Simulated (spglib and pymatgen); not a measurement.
```cif
data_Al2Ge2Mn2
_chemical_formula_sum 'Mn2 Al2 Ge2'
_space_group_name_H-M_alt 'P4/nmm :1'
_space_group_IT_number 129
_space_group_name_Hall 'P 4ab 2ab -1ab'
_cell_length_a 3.85818
_cell_length_b 3.85818
_cell_length_c 5.98519
_cell_angle_alpha 90.000
_cell_angle_beta 90.000
_cell_angle_gamma 90.000
loop_
_space_group_symop_operation_xyz
  'x, y, z'
  '-y+1/2, x+1/2, z'
  '-x, -y, z'
  'y+1/2, -x+1/2, z'
  'x+1/2, -y+1/2, -z'
  '-y, -x, -z'
  '-x+1/2, y+1/2, -z'
  'y, x, -z'
  '-x+1/2, -y+1/2, -z'
  'y, -x, -z'
  'x+1/2, y+1/2, -z'
  '-y, x, -z'
  '-x, y, z'
  'y+1/2, x+1/2, z'
  'x, -y, z'
  '-y+1/2, -x+1/2, z'
loop_
_atom_site_label
_atom_site_type_symbol
_atom_site_symmetry_multiplicity
_atom_site_Wyckoff_symbol
_atom_site_fract_x
_atom_site_fract_y
_atom_site_fract_z
_atom_site_occupancy
Mn1 Mn 2 a 0.00000 0.00000 0.00000 1
Al1 Al 2 c 0.50000 0.00000 0.29925 1
Ge1 Ge 2 c 0.00000 0.50000 0.28262 1
```

Problem. Decompose the zone-centre vibrations into irreducible representations and say which are IR or Raman active.

Solution. Point group 4/mmm, 6 atoms in the primitive cell, 18 modes. Γ = 2A1g + B1g + 3Eg + 3A2u + 3Eu. Acoustic: A2u + Eu. IR active: 2A2u + 2Eu. Raman active: 2A1g + B1g + 3Eg. Silent: none. (Labels as in phonopy's character tables, standard setting.)

The structure is the DFT-relaxed one (GGA, GGA+U or r2SCAN) of Materials Project entry mp-20757. By spglib and pymatgen, symprec 0.01 Å.
